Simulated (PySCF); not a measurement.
Gas-phase reaction: 2 AlHCl2 + Al2H6 ⇌ 4 AlCl + 4 H2

Computed with PySCF and rigid-rotor harmonic-oscillator thermochemistry at 1 bar. † marks an energy on the PBE0/def2-TZVP geometry and frequencies; other levels use their own. MP2 and CCSD(T) freeze the core. 6-31G* has spherical d functions here. All species are closed-shell singlets. B3LYP is the form with VWN-RPA correlation. AlHCl2, Al2H6: computed as isolated molecules; such fragments, hydroxides, amides, oligomers or adducts are transient or little studied in the gas. MP2 isn't extrapolated to the basis-set limit; its ΔH°(298 K) is 456.5 kJ in def2-SVP and 423.5 kJ in def2-TZVPP. CCSD(T) isn't extrapolated to the basis-set limit; its ΔH°(298 K) is 411.2 kJ in def2-SVP and 394.4 kJ in def2-TZVPP. The harmonic model lacks anharmonicity and excited electronic states, which grow with temperature; levels with a mode under 35 cm⁻¹ are left out.

```
level                ΔE electronic, kJ  ΔH°(298 K), kJ  ΔS°(298 K), J/K  ΔG°(1000 K), kJ
-------------------  -----------------  --------------  ---------------  ---------------
B3LYP/6-31G*                       351             331              581             -258
B3LYP/def2-TZVP†                   372             351              581             -238
CCSD(T)/def2-TZVPP†                415             394              581             -194
M06-2X/def2-TZVP†                  367             347              581             -242
MP2/def2-TZVPP†                    444             424              581             -165
PBE/def2-SVP                       436             416              580             -171
PBE/def2-TZVP†                     388             367              581             -221
PBE0/def2-QZVP†                    443             423              581             -166
PBE0/def2-SVP†                     481             461              581             -128
ωB97M-V/def2-TZVP†                 396             376              581             -213
ωB97X-V/def2-TZVP†                 483             462              581             -126
```
ΔH° is lowest at B3LYP/6-31G* and highest at ωB97X-V/def2-TZVP†. No reference value is set beside these.
